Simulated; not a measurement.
# MnSi$_{2}$ in Fm-3m

```cif
data_Mn4Si8
_chemical_formula_sum 'Mn4 Si8'
_space_group_name_H-M_alt 'Fm-3m'
_space_group_IT_number 225
_space_group_name_Hall '-F 4 2 3'
_cell_length_a 5.51565
_cell_length_b 5.51565
_cell_length_c 5.51565
_cell_angle_alpha 90.000
_cell_angle_beta 90.000
_cell_angle_gamma 90.000
loop_
_atom_site_label
_atom_site_type_symbol
_atom_site_symmetry_multiplicity
_atom_site_Wyckoff_symbol
_atom_site_fract_x
_atom_site_fract_y
_atom_site_fract_z
_atom_site_occupancy
Mn1 Mn 4 a 0.00000 0.00000 0.00000 1
Si1 Si 8 c 0.25000 0.25000 0.25000 1
```

Q: How many optical modes are there at Γ, of which symmetry, and which show in IR and Raman spectra?

A: Point group m-3m, 3 atoms in the primitive cell, 9 modes. Γ = T2g + 2T1u. Acoustic: T1u. IR active: T1u. Raman active: T2g. Silent: none. (Labels as in phonopy's character tables, standard setting.)

Relaxed structure: PBE, magnetic, in a state not proven the lowest, no dispersion term. This is a model phase: the elements were set into a structure type, and it need not exist. Analysis: spglib and pymatgen, 0.01 Å.
